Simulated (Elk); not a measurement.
Input and output of a self-consistent single point for PbTe (I4mm, 2 atoms in the cell) (Elk).

Level of theory: PBE, all-electron FP-LAPW, Elk's shipped species files, APW+lo basis with extra local orbitals (Elk 10.2.4).

```
PbTe
1.0
    0.00000     3.22031     3.22031
    3.22031     0.00000     3.22031
    3.22031     3.22031     0.00000
Te Pb
1 1
Direct
  0.50776   0.50776   0.49224
  0.00000   0.00000   0.00000
```

Reference input (self-consistent single point, DFT, PBE, all-electron FP-LAPW, Elk's shipped species files, APW+lo basis with extra local orbitals): xctype = 20; rgkmax = 8; swidth = 0.00183747 Ha; ngridk = 3 3 3; gmaxvr = 16 1/bohr; nxlo = 2; lorbcnd = true; lmaxi = 2; maxscl = 100. This run's input differs from it in these lines:

```diff
@@ -45,3 +45,3 @@
 ngridk
-  3 3 3
+  8 8 8
```

The program printed (abridged):

```
│ Self-consistent loop started │
│ Loop number : 1 │
 total energy                :     -27738.3781944
│ Loop number : 2 │
 total energy                :     -27738.3281799
RMS change in Kohn-Sham potential (target) :   0.1567576084     (  0.1000000000E-05)
Absolute change in total energy (target)   :   0.5001446582E-01 (  0.1000000000E-03)
│ Loop number : 3 │
 total energy                :     -27737.3964618
RMS change in Kohn-Sham potential (target) :   0.1443261378     (  0.1000000000E-05)
Absolute change in total energy (target)   :   0.9442217275     (  0.1000000000E-03)
│ Loop number : 4 │
   [... lines left out ...]
Absolute change in total energy (target)   :   0.4744125836E-03 (  0.1000000000E-03)
│ Loop number : 14 │
 total energy                :     -27725.8383077
RMS change in Kohn-Sham potential (target) :   0.2306531371E-06 (  0.1000000000E-05)
Absolute change in total energy (target)   :   0.1105453885E-03 (  0.1000000000E-03)
│ Loop number : 15 │
 total energy                :     -27725.8383074
RMS change in Kohn-Sham potential (target) :   0.4884415760E-07 (  0.1000000000E-05)
Absolute change in total energy (target)   :   0.2788214260E-04 (  0.1000000000E-03)
Convergence targets achieved

│ Loop number : 16 │

Energies :
 Fermi                       :     0.209227600597
 total energy                :     -27725.8383083

Density of states at Fermi energy :   0.1483017291E-01
 (states/Hartree/unit cell)

Estimated indirect band gap :   0.2627470299E-01
 from k-point      5 to k-point      5
Estimated direct band gap   :   0.2627470299E-01
 at k-point      5

Charges :
 core                        :    104.0000000
 valence                     :    30.00000000
 interstitial                :    3.797183146
 muffin-tins (core leakage)
  species :    1 (Te)
   atom    1                 :    49.97131376     (  0.4021842519E-03)
  species :    2 (Pb)
   atom    1                 :    80.23150309     (  0.1187665602E-02)
 total in muffin-tins        :    130.2028169
 total calculated charge     :    133.9959449
 total charge                :    134.0000000
 error                       :   0.4055062980E-02

│ Self-consistent loop stopped │
```

The run converged in 16 iterations. The count includes the last loop, which Elk runs after its targets are met. Against the reference run the free energy rises by 22.2 meV/atom and the gap on the mesh goes from 1.837 to 0.715 eV.

The starting cell has typed, rounded lattice constants, without a prior relaxation at this level. Its lattice was rescaled by up to half a per cent. One atom was moved a little off its site on purpose. Spin-orbit coupling is off. Values depend on the basis (sphere radii, cutoffs, local orbitals), which need not be converged.
